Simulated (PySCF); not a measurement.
Gas-phase reaction: 2 H2Se + C4H8 (cis-2-butene) → 2 Se(CH3)2

Method: PySCF energies plus ideal-gas RRHO corrections (1 bar). S°(298 K) at PBE0/def2-TZVP differs from the NASA 1993 table for C4H8 (cis-2-butene) (-6 J/mol/K); whether the harmonic model or the table's entry is off was not settled. † marks an energy on the PBE0/def2-TZVP geometry and frequencies; other levels use their own. 6-31G* has spherical d functions here. All species are closed-shell singlets. Se: all electrons, no relativistic terms. The harmonic model lacks anharmonicity and excited electronic states, which grow with temperature; levels with a mode under 35 cm⁻¹ are left out. Internal rotation in C4H8 (cis-2-butene), Se(CH3)2 is treated as a harmonic vibration of one conformer, which makes the entropy rough.

ΔH° and ΔS° at 298 K: BLYP/def2-TZVP† -25 kJ, -134 J/K; HF/6-31G* -31 kJ, -137 J/K; M06-2X/def2-TZVP† -62 kJ, -134 J/K.

Problem. With the heat capacities included, give log10 K (1 bar) at 600, 1200, 1400, 1600, 2500 K from BLYP/def2-TZVP†, HF/6-31G*, M06-2X/def2-TZVP†.

Solution. 
```json
[
 {"T (K)": "600", "BLYP/def2-TZVP†": "-4.8", "HF/6-31G*": "-4.5", "M06-2X/def2-TZVP†": "-1.6"},
 {"T (K)": "1200", "BLYP/def2-TZVP†": "-5.8", "HF/6-31G*": "-5.7", "M06-2X/def2-TZVP†": "-4.2"},
 {"T (K)": "1400", "BLYP/def2-TZVP†": "-5.9", "HF/6-31G*": "-5.9", "M06-2X/def2-TZVP†": "-4.5"},
 {"T (K)": "1600", "BLYP/def2-TZVP†": "-6.0", "HF/6-31G*": "-6.0", "M06-2X/def2-TZVP†": "-4.7"},
 {"T (K)": "2500", "BLYP/def2-TZVP†": "-6.1", "HF/6-31G*": "-6.2", "M06-2X/def2-TZVP†": "-5.3"}
]
```
